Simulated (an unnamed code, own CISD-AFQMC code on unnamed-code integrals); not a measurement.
C2H2Si, SMILES `C#C[SiH]` (lower singlet) (charge 0, multiplicity 1). This singlet lies 1.05 eV below the relaxed triplet at the level B3LYP/cc-pVTZ // PBE0-D3(BJ)/def2-TZVP (unnamed code).

Cartesian coordinates (Å):
```xyz
5

C      1.2489     0.2453    -0.1825
C      0.1611    -0.1479     0.1868
Si    -1.3614    -0.9459     0.8123
H      2.1964     0.6066    -0.5125
H     -2.2449     0.2419     0.4487
```
Charge 0, multiplicity 1.

Frozen-core energies in cc-pVDZ from the unnamed code at a geometry from PBE0-D3(BJ)/def2-TZVP; the HF reference has <S^2> = 0.00 (restricted, and unstable towards unrestricted orbitals) and the T1 diagnostic is 0.015.

```csv
level,energy (Ha),difference from CCSDTQ (mHa)
HF,-365.71766,376.83
MP2,-366.04540,49.09
CCSD,-366.07669,17.80
CCSD(T),-366.09235,2.14
CCSDT,-366.09314,1.35
CCSDT(Q),-366.09464,-0.15
"phaseless AFQMC, CISD trial (own CISD-AFQMC code on the unnamed code integrals; ±0.40 mHa)",-366.09436,0.13
CCSDTQ,-366.09449,0.00
```
